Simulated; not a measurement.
# Lattice and modes of Sn(1−x)Ge(x)Te (rocksalt type start)

Aim: how do volume and zone-centre modes change with x in Sn(1−x)Ge(x)Te (rocksalt type start)?

Main program and level: unnamed code; DFT LDA, scalar-relativistic, plane waves, PAW; PAW set soft_1.

### 1. Set-up

The structure is cubic, space group Fm-3m (No. 225). Conventional cell: a = 6.320 Å, b = 6.320 Å, c = 6.320 Å, α = 90.00°, β = 90.00°, γ = 90.00°. Nearest to Sn lie 6 Te at 3.16 Å. Te has 6 Sn at 3.16 Å nearest. Farther neighbours and most contacts between anions are not listed.

As a file:

```cif
data_structure
_symmetry_space_group_name_H-M 'Fm-3m'
_symmetry_Int_Tables_number 225
_cell_length_a 6.3200
_cell_length_b 6.3200
_cell_length_c 6.3200
_cell_angle_alpha 90.000
_cell_angle_beta 90.000
_cell_angle_gamma 90.000
_cell_volume 252.44
loop_
_atom_site_label
_atom_site_type_symbol
_atom_site_symmetry_multiplicity
_atom_site_Wyckoff_symbol
_atom_site_fract_x
_atom_site_fract_y
_atom_site_fract_z
_atom_site_occupancy
Sn1 Sn 4 a 0.00000 0.00000 0.00000 1
Te1 Te 4 b 0.00000 0.00000 0.50000 1
```

### 2. First relaxation: x = 0

The cell for x = 0 and its atoms are relaxed from a typed start.

File input.yaml:

```yaml
crystal:
  lattice:
    - [6.32, 0.0, 0.0]
    - [0.0, 6.32, 0.0]
    - [0.0, 0.0, 6.32]
  atoms:
    - { symbol: Sn, position: [0.0, 0.0, 0.0] }
    - { symbol: Sn, position: [0.5, 0.5, 0.0] }
    - { symbol: Sn, position: [0.5, 0.0, 0.5] }
    - { symbol: Sn, position: [0.0, 0.5, 0.5] }
    - { symbol: Te, position: [0.5, 0.5, 0.5] }
    - { symbol: Te, position: [0.0, 0.0, 0.5] }
    - { symbol: Te, position: [0.0, 0.5, 0.0] }
    - { symbol: Te, position: [0.5, 0.0, 0.0] }
kpoints:
  mp_grid: { grid: [6, 6, 6], shift: [0.5, 0.5, 0.5] }
hamiltonian:
  xc: lda
  pseudopotentials: { kind: paw, paw: { folder: soft_1 }, xc_functional: pbe }
scf:
  occupations: { method: gaussian, width: 0.02 }
output:
  forces: true
  stress: true
  eigenvalues: true
relax:
  adjacent_minimum: "off"
  f_tol: 0.004
  max_steps: 80
  cell: { stress_tol: 0.04 }
```

Launch:

```console
$ dft run input.yaml --threads 4 --pin off --max-ram 16384MiB --backend cpu --events-out ev --progress --plain --runs-dir out
```

Numbers of over 12 decimals in the logs are rounded to 6 here.

The program printed:

```text
Engine: dft, aarch64-unknown-linux-gnu
Pseudopotentials: kind: paw
Pseudopotential: Sn, paw, valence charge 14, recommended cutoff 420 eV (normal), soft_1/Sn.paw
Pseudopotential: Te, paw, valence charge 16, recommended cutoff 420 eV (normal), soft_1/Te.paw
Functional definition: SPW92
  exchange = slater_x
  correlation = pw_c
Crystal: 8 atoms, lattice volume = 252.436 Å³
[...]
cell:  # Å, volume = 242.3317 Å³
    - [6.234526, 0, 0]
    - [0, 6.234526, 0]
    - [0, 0, 6.234526]
  atoms:
    - { symbol: Sn, position: [0, 0, 0] }
    - { symbol: Sn, position: [0.5, 0.5, 0] }
    - { symbol: Sn, position: [0.5, 0, 0.5] }
    - { symbol: Sn, position: [0, 0.5, 0.5] }
    - { symbol: Te, position: [0.5, 0.5, 0.5] }
    - { symbol: Te, position: [0, 0, 0.5] }
    - { symbol: Te, position: [0, 0.5, 0] }
    - { symbol: Te, position: [0.5, 0, 0] }
[key lines of the parts left out:]
SCF converged after 5 iterations
Free energy (F): -50829.645310 eV
Fermi energy:    9.825774 eV
P = ⅓ Tr σ = -0.0045 GPa (-0.045 kbar)
```

Elapsed: 20 s, on 4 threads of Arm Neoverse V1, shared host; peak memory 0.78 GiB; 63 s of CPU time.

Step by step:

```csv
step,energy less that of the first step (eV),largest force component (eV/Å),pressure (GPa),volume (Å³)
1,0.0000,0.0000,-1.87,252.44
2,-0.0420,0.0000,1.26,236.61
3,-0.0629,0.0000,-0.08,242.73
4,-0.0630,0.0000,0.00,242.33
5*,-0.0614,0.0000,0.00,242.33
```

Relaxation steps marked * repeat the geometry before them on a plane-wave basis chosen anew for their cell, so energy and pressure can jump there.

The run keeps the 192 symmetry operations that it works with, so distortions that break them were not tested.

```csv
"conventional cell, symmetrised",before,after,change
a (Å),6.320,6.235,-1.4 %
b (Å),6.320,6.235,-1.4 %
c (Å),6.320,6.235,-1.4 %
volume (Å³/atom),31.55,30.29,-4.0 %
```

Numbers from this step:

| Item | Value |
| --- | --- |
| pressure | -0.004513 GPa |
| gap on the k-mesh | 0.5518 eV |
| volume per atom | 30.29 Å³ |

The relaxation ends at 30.29 Å³/atom.

The cell shrank by 4.0 % in volume.

### 3. Relaxation of a member: x = 0

The relaxation for x = 0 is finished with tight tolerances.

input.yaml, the sections that differ from step 2:

```yaml
crystal:
  lattice:
    - [6.2345256182, 0.0, 0.0]
    - [0.0, 6.2345256182, 0.0]
    - [0.0, 0.0, 6.2345256182]
  atoms:
    - { symbol: Sn, position: [0.0, 0.0, 0.0] }
    - { symbol: Sn, position: [0.5, 0.5, 0.0] }
    - { symbol: Sn, position: [0.5, 0.0, 0.5] }
    - { symbol: Sn, position: [0.0, 0.5, 0.5] }
    - { symbol: Te, position: [0.5, 0.5, 0.5] }
    - { symbol: Te, position: [0.0, 0.0, 0.5] }
    - { symbol: Te, position: [0.0, 0.5, 0.0] }
    - { symbol: Te, position: [0.5, 0.0, 0.0] }
scf:
  occupations: { method: fixed }
relax:
  adjacent_minimum: "off"
  f_tol: 0.001
  max_steps: 60
  cell: { stress_tol: 0.01 }
# kpoints, hamiltonian, output: as in step 2
```

The program printed:

```text
[...]
Crystal: 8 atoms, lattice volume = 242.332 Å³
Basis set: ecut = 420 eV, 4729 PW (Γ)
Bands: 72, of which v1, the nominal top of the filled ones, is band 60 counted from 1 (59 counted from 0)
Symmetry: 192 space group operations
[...]
k-points: 10 of 216
[...]
- [6.2345256182, 0.0, 0.0]
    - [0.0, 6.2345256182, 0.0]
    - [0.0, 0.0, 6.2345256182]
  atoms:
    - { symbol: Sn, position: [0.0, 0.0, 0.0] }
    - { symbol: Sn, position: [0.5, 0.5, 0.0] }
    - { symbol: Sn, position: [0.5, 0.0, 0.5] }
    - { symbol: Sn, position: [0.0, 0.5, 0.5] }
    - { symbol: Te, position: [0.5, 0.5, 0.5] }
    - { symbol: Te, position: [0.0, 0.0, 0.5] }
    - { symbol: Te, position: [0.0, 0.5, 0.0] }
    - { symbol: Te, position: [0.5, 0.0, 0.0] }
[key lines of the parts left out:]
SCF converged after 6 iterations
Free energy (F): -50829.645310 eV
Fermi energy:    9.549854 eV
P = ⅓ Tr σ = -0.0045 GPa (-0.045 kbar)
```

The job ended after 8.8 s (4 threads; peak memory 0.75 GiB; 28 s of CPU time).

Little changed from the start: no atom moved by 0.005 Å and no cell edge by 0.1 %.

The forces vanish by symmetry.

### 4. Zone-centre modes of the member: x = 0

The zone-centre modes follow for x = 0. This cell is a multiple of the primitive cell of the parent lattice, whose zone-edge modes fold onto its centre.

input.yaml: that of step 3 with these lines changed.

```diff
@@ -22,9 +22,4 @@
 output:
-  forces: true
-  stress: true
   eigenvalues: true
-relax:
-  adjacent_minimum: "off"
-  f_tol: 0.001
-  max_steps: 60
-  cell: { stress_tol: 0.01 }
+phonons:
+  method: dfpt
```

The program printed:

```text
[...]
Crystal: 8 atoms, lattice volume = 242.332 Å³
Basis set: ecut = 420 eV, 4729 PW (Γ), exchange–correlation on 96×96×96 points (8 copies of the dense FFT grid, shifted against one another)
Bands: 72, of which v1, the nominal top of the filled ones, is band 60 counted from 1 (59 counted from 0)
Symmetry: 192 space group operations
k-points: 18 of 216 (irreducible under 8 space group operations, time reversal used)
[...]
SCF iter   1: F=—  HF=-50829.695942 eV  |F-HF|=—  |Δ(HF+E_count)|=         —  Δρ=1.08e-2  dr2=2.92e-1  ethr=3.10e-3  ⟨swp⟩=4.9  Hψ=4825  notcnv=0  defer=150
[...]
SCF iter   9: F=-50829.645312 eV  HF=-50829.645312 eV  |F-HF|=0.00e0  |Δ(HF+E_count)|=  2.91e-11  Δρ=7.28e-8  dr2=1.99e-11  ethr=1.00e-12  ⟨swp⟩=15.8  Hψ=9611  notcnv=0
SCF 1 converged in 9 iterations: F = -50829.645312 eV  dr2 = 1.99e-11
[...]
DFPT response loops at Γ: preconditioner auto → Resta (q_TF=auto, 2.427 Å⁻¹)  ε∞=10.4 (no band partly filled); β = 1.00, the filter's whole step (`scf.mixing.beta` (0.50) is not read by the response loops at its default; to damp them type it under 1.00, their step now; it binds the ground state too); Broyden in place of MSR1
SCF converged after 9 iterations
Free energy (F): -50829.645312 eV
[...]
Internal energy: -50829.645312 eV  (E = F + TS)
E sigma→0 (E₀):  -50829.645312 eV
Fermi energy:    9.549854 eV
[...]
--- Band table (eV; the first three rows and the last of 18) ---
  k-point 0: bands = [... 56 lower, 6.1815, 7.6659, 7.6659, 7.9312, 12.1519, 12.1519, 12.1519, 12.8720, ... 8 higher]
  k-point 1: bands = [... 56 lower, 7.1852, 7.3907, 7.4735, 8.8123, 11.2394, 12.3343, 12.7490, 12.7490, ... 8 higher]
  k-point 2: bands = [... 56 lower, 7.0593, 8.6097, 8.6097, 8.6389, 11.0388, 11.0720, 11.0720, 12.6323, ... 8 higher]
  k-point 17: bands = [... 56 lower, 8.9855, 8.9855, 8.9855, 9.5356, 10.3195, 10.3264, 10.3264, 10.3933, ... 8 higher]
--- Phonons (Γ-DFPT): 2 representative perturbations + reference, on 18 of 216 k-points (Σ response iterations 7) ---
  k mesh reduced under 8 symmetry operations, with k and −k counted as one. Each operation leaves every solved perturbation unchanged. A smaller set is not used because it would not reduce the number of displacements times k-points to solve
  ASR residual: 3.494e-5 → 0.000e0 eV/Å²; symmetrization residual: 7.891e-5 eV/Å²
  ASR residual per site (eV/Å²): 2.37e-5 2.37e-5 2.37e-5 2.37e-5 3.49e-5 3.49e-5 3.49e-5 3.49e-5
  Γ frequencies (cm⁻¹): 0.00 0.00 0.00 33.20 33.20 33.20 34.02 34.02 34.02 34.02 34.02 34.02 47.44 47.44 47.44 82.02 82.02 82.02 82.02 82.02 82.02 85.96 85.96 85.96
  non-analytic LO–TO correction: not included (Born effective charges unavailable; polar crystals: no LO–TO splitting at Γ)
```

It took 45 s on 4 threads; peak memory 1.6 GiB.

In the SCF lines HF is the Harris–Foulkes energy and dr2 the Hartree energy of the density residual, in eV; the loop may stop once dr2 is under the threshold and the program's other checks hold. Hψ counts applications of the Hamiltonian.

This step gave:

```
sum-rule residual before enforcement                            : 3.49e-5 eV/Å²
highest mode at the zone centre of this cell (no LO-TO term)    : 85.96 cm⁻¹
lowest mode at the zone centre of this cell, translations apart : 33.2 cm⁻¹
```

Without the LO-TO term. Patterns of degenerate modes are one choice out of their space. Modes at Γ, with each element's share of the kinetic energy:

```csv
mode,frequency (cm⁻¹),Sn %,Te %
1,0.0,48,52
2,0.0,48,52
3,0.0,48,52
4,33.2,52,48
5,33.2,52,48
6,33.2,52,48
7,34.0,74,26
8,34.0,74,26
9,34.0,74,26
10,34.0,74,26
11,34.0,74,26
12,34.0,74,26
13,47.4,84,16
14,47.4,84,16
15,47.4,84,16
16,82.0,26,74
17,82.0,26,74
18,82.0,26,74
19,82.0,26,74
20,82.0,26,74
21,82.0,26,74
22,86.0,16,84
23,86.0,16,84
24,86.0,16,84
```

Displacements in mode 5 (33.2 cm⁻¹), the largest set to 1:
```
Sn1 -0.18 -0.55  1.00
Sn2 -0.18 -0.55  1.00
Sn3 -0.18 -0.55  1.00
Sn4 -0.18 -0.55  1.00
Te5  0.17  0.52 -0.93
Te6  0.17  0.52 -0.93
Te7  0.17  0.52 -0.93
Te8  0.17  0.52 -0.93
```

Displacements in mode 17 (82.0 cm⁻¹), the largest set to 1:
```
Sn1 -0.11  0.61 -0.20
Sn2 -0.03 -0.02  0.20
Sn3  0.03 -0.61  0.29
Sn4  0.11  0.02 -0.29
Te5 -0.19  1.00 -0.32
Te6 -0.05 -0.03  0.32
Te7  0.05 -1.00  0.48
Te8  0.19  0.03 -0.48
```

Without the field, and with the three translations set apart, the lowest mode of the cell is real, 33.2 cm⁻¹, and the highest lies at 86.0 cm⁻¹.

### 5. First relaxation: x = 0.5

The cell for x = 0.5 and its atoms are relaxed from a typed start.

System of this step: SnGeTe2. The structure is tetragonal, space group P4/mmm (No. 123). Conventional cell: a = 4.356 Å, b = 4.356 Å, c = 6.160 Å, α = 90.00°, β = 90.00°, γ = 90.00°. Nearest to Ge lie 6 Te at 3.08 Å. Nearest to Sn lie 6 Te at 3.08 Å. Nearest to Te lie 4 Sn at 3.08 Å and 2 Ge at 3.08 Å. Nearest to Te lie 4 Ge at 3.08 Å and 2 Sn at 3.08 Å. Farther neighbours and most contacts between anions are not listed.

File input.yaml:

```yaml
crystal:
  lattice:
    - [6.16, 0.0, 0.0]
    - [0.0, 6.16, 0.0]
    - [0.0, 0.0, 6.16]
  atoms:
    - { symbol: Ge, position: [0.0, 0.0, 0.0] }
    - { symbol: Ge, position: [0.5, 0.5, 0.0] }
    - { symbol: Sn, position: [0.5, 0.0, 0.5] }
    - { symbol: Sn, position: [0.0, 0.5, 0.5] }
    - { symbol: Te, position: [0.5, 0.5, 0.5] }
    - { symbol: Te, position: [0.0, 0.0, 0.5] }
    - { symbol: Te, position: [0.0, 0.5, 0.0] }
    - { symbol: Te, position: [0.5, 0.0, 0.0] }
kpoints:
  mp_grid: { grid: [6, 6, 6], shift: [0.5, 0.5, 0.5] }
hamiltonian:
  xc: lda
  pseudopotentials: { kind: paw, paw: { folder: soft_1 }, xc_functional: pbe }
scf:
  occupations: { method: gaussian, width: 0.02 }
output:
  forces: true
  stress: true
  eigenvalues: true
relax:
  adjacent_minimum: "off"
  f_tol: 0.004
  max_steps: 80
  cell: { stress_tol: 0.04 }
```

The program printed:

```text
[...]
Crystal: 8 atoms, lattice volume = 233.745 Å³
Basis set: ecut = 420 eV, 4553 PW (Γ)
Bands: 72, of which v1, the nominal top of the filled ones, is band 60 counted from 1 (59 counted from 0)
Symmetry: 32 space group operations
[...]
k-points: 18 of 216
[...]
- [6.058467, 0, 0.0]
    - [0, 6.058467, 0.0]
    - [0.0, 0.0, 6.057267]
  atoms:
    - { symbol: Ge, position: [0, 0, 0] }
    - { symbol: Ge, position: [0.500000, 0.5, 0] }
    - { symbol: Sn, position: [0.500000, 0, 0.500000] }
    - { symbol: Sn, position: [0, 0.5, 0.500000] }
    - { symbol: Te, position: [0.500000, 0.5, 0.500000] }
    - { symbol: Te, position: [0, 0, 0.500000] }
    - { symbol: Te, position: [0, 0.5, 0] }
    - { symbol: Te, position: [0.500000, 0, 0] }
[key lines of the parts left out:]
SCF converged after 6 iterations
Free energy (F): -47500.888992 eV
Fermi energy:    10.011561 eV
P = ⅓ Tr σ = -0.0076 GPa (-0.076 kbar)
```

It took 33 s on 4 threads; peak memory 0.79 GiB.

Relaxation path:

```csv
step,energy less that of the first step (eV),largest force component (eV/Å),pressure (GPa),volume (Å³)
1,0.0000,0.0000,-2.44,233.74
2,-0.0546,0.0000,1.88,215.26
3,-0.0929,0.0000,-0.15,222.95
4,-0.0933,0.0000,0.00,222.33
5*,-0.0911,0.0000,-0.01,222.33
```

Relaxation steps marked * repeat the geometry before them on a plane-wave basis chosen anew for their cell, so energy and pressure can jump there.

The run keeps the 32 symmetry operations that it works with, so distortions that break them were not tested.

```csv
cell as run,before,after,change
a (Å),6.160,6.058,-1.6 %
b (Å),6.160,6.058,-1.6 %
c (Å),6.160,6.057,-1.7 %
volume (Å³/atom),29.22,27.79,-4.9 %
```

The relaxation ends at 27.79 Å³/atom.

The cell shrank by 4.9 % in volume.

### 6. Relaxation of a member: x = 0.5

The relaxation for x = 0.5 is finished with tight tolerances.

input.yaml, the sections that differ from step 5:

```yaml
crystal:
  lattice:
    - [6.0584668114, 0.0, 0.0]
    - [0.0, 6.0584668114, 0.0]
    - [0.0, 0.0, 6.0572668082]
  atoms:
    - { symbol: Ge, position: [0.0, 0.0, 0.0] }
    - { symbol: Ge, position: [0.5, 0.5, 0.0] }
    - { symbol: Sn, position: [0.5, 0.0, 0.5] }
    - { symbol: Sn, position: [0.0, 0.5, 0.5] }
    - { symbol: Te, position: [0.5, 0.5, 0.5] }
    - { symbol: Te, position: [0.0, 0.0, 0.5] }
    - { symbol: Te, position: [0.0, 0.5, 0.0] }
    - { symbol: Te, position: [0.5, 0.0, 0.0] }
scf:
  occupations: { method: fixed }
relax:
  adjacent_minimum: "off"
  f_tol: 0.001
  max_steps: 60
  cell: { stress_tol: 0.01 }
# kpoints, hamiltonian, output: as in step 5
```

The program printed:

```text
[...]
Crystal: 8 atoms, lattice volume = 222.332 Å³
Basis set: ecut = 420 eV, 4385 PW (Γ)
Bands: 72, of which v1, the nominal top of the filled ones, is band 60 counted from 1 (59 counted from 0)
Symmetry: 32 space group operations
[...]
k-points: 18 of 216
[...]
- [6.0584668114, 0.0, 0.0]
    - [0.0, 6.0584668114, 0.0]
    - [0.0, 0.0, 6.0572668082]
  atoms:
    - { symbol: Ge, position: [0.0, 0.0, 0.0] }
    - { symbol: Ge, position: [0.5, 0.5, 0.0] }
    - { symbol: Sn, position: [0.5, 0.0, 0.5] }
    - { symbol: Sn, position: [0.0, 0.5, 0.5] }
    - { symbol: Te, position: [0.5, 0.5, 0.5] }
    - { symbol: Te, position: [0.0, 0.0, 0.5] }
    - { symbol: Te, position: [0.0, 0.5, 0.0] }
    - { symbol: Te, position: [0.5, 0.0, 0.0] }
[key lines of the parts left out:]
SCF converged after 7 iterations
Free energy (F): -47500.888992 eV
Fermi energy:    9.831987 eV
P = ⅓ Tr σ = -0.0076 GPa (-0.076 kbar)
```

Run time: 15 s. Hardware: 4 threads; peak memory 0.76 GiB.

Little changed from the start: no atom moved by 0.005 Å and no cell edge by 0.1 %.

The forces vanish by symmetry.

### 7. Zone-centre modes of the member: x = 0.5

The zone-centre modes follow for x = 0.5. This cell is a multiple of the primitive cell of the parent lattice, whose zone-edge modes fold onto its centre.

input.yaml: that of step 6 with these lines changed.

```diff
@@ -22,9 +22,4 @@
 output:
-  forces: true
-  stress: true
   eigenvalues: true
-relax:
-  adjacent_minimum: "off"
-  f_tol: 0.001
-  max_steps: 60
-  cell: { stress_tol: 0.01 }
+phonons:
+  method: dfpt
```

The program printed:

```text
zone centre: on kpoints.mp_grid the ground state, and the responses unless they are solved on pairs of k-points, stand on 27 of the mesh's 216 k-points, reduced under 8 symmetry operations, with k and −k counted as one. Each operation leaves every solved displacement unchanged or reverses it
[...]
Crystal: 8 atoms, lattice volume = 222.332 Å³
[...]
k-point 1: bands = [... 56 lower, 7.4183, 7.5687, 7.6571, 9.0905, 11.2676, 12.5470, 12.7008, 13.0616, ... 8 higher]
  k-point 2: bands = [... 56 lower, 7.1853, 8.5360, 8.7409, 9.0257, 10.8810, 11.2611, 11.5598, 12.9165, ... 8 higher]
  k-point 26: bands = [... 56 lower, 8.5921, 8.7916, 9.3574, 9.8320, 10.2156, 10.2688, 10.3428, 10.4210, ... 8 higher]
[...]
ASR residual: 1.166e-4 → 0.000e0 eV/Å²; symmetrization residual: 4.128e-5 eV/Å²
[...]
[key lines of the parts left out:]
SCF converged after 10 iterations
Free energy (F): -47500.888993 eV
Fermi energy:    9.831987 eV
```

Elapsed: 2.8 min, on 4 threads; peak memory 1.7 GiB; 9.8 min of CPU time.

Without the LO-TO term. Patterns of degenerate modes are one choice out of their space. The modes at Γ (shares of kinetic energy by element, %) (negative means imaginary):

```csv
mode,frequency (cm⁻¹),Ge %,Sn %,Te %
1,-80.7,59,3,38
2,-78.3,65,2,33
3,-78.3,65,2,33
4,-51.2,87,0,12
5,-51.2,87,0,12
6,-21.2,98,0,2
7,0.0,16,27,57
8,0.0,16,27,57
9,0.0,16,27,57
10,34.6,0,71,29
11,39.0,17,39,44
12,39.0,17,39,44
13,40.2,0,61,39
14,40.2,0,61,39
15,51.8,24,45,30
16,52.9,2,0,98
17,64.1,13,6,82
18,64.1,13,6,82
19,103.5,1,33,66
20,103.5,1,33,66
21,107.6,0,25,75
22,115.3,0,29,71
23,118.2,0,33,67
24,118.2,0,33,67
```

Displacements in mode 1 (-80.7 cm⁻¹), the largest set to 1:
```
Ge1  0.00  0.00  1.00
Ge2  0.00  0.00  1.00
Sn3  0.00  0.00  0.17
Sn4  0.00  0.00  0.17
Te5  0.00  0.00 -0.58
Te6  0.00  0.00 -0.58
Te7  0.00  0.00 -0.15
Te8  0.00  0.00 -0.15
```

Displacements in mode 24 (118.2 cm⁻¹), the largest set to 1:
```
Ge1 -0.07  0.00  0.00
Ge2  0.07  0.00  0.00
Sn3 -0.72  0.00  0.00
Sn4  0.72  0.00  0.00
Te5 -1.00  0.00  0.00
Te6  1.00  0.00  0.00
Te7  0.07  0.00  0.00
Te8 -0.07  0.00  0.00
```

Without the field, and with the three translations set apart, the lowest mode of the cell is imaginary, 80.7i cm⁻¹, so the energy falls along it, and the highest lies at 118.2 cm⁻¹.

Between step 4 and this run (SnGeTe2 and x 0.5) the value for the highest mode at the zone centre of this cell (no LO-TO term) moves from 86.0 cm⁻¹ to 118 cm⁻¹ (+37 %).

[end of part 1 of 2]

[Logs are printed without paths, hosts, clocks, repeated set-up lines and the standing remarks that a program may print on its own settings, such as how far it seeks lower states.]

[Hosts, paths, dates, database ids (printed as entryN), source tags and the programs' standing remarks are cut or masked in the printed files.]
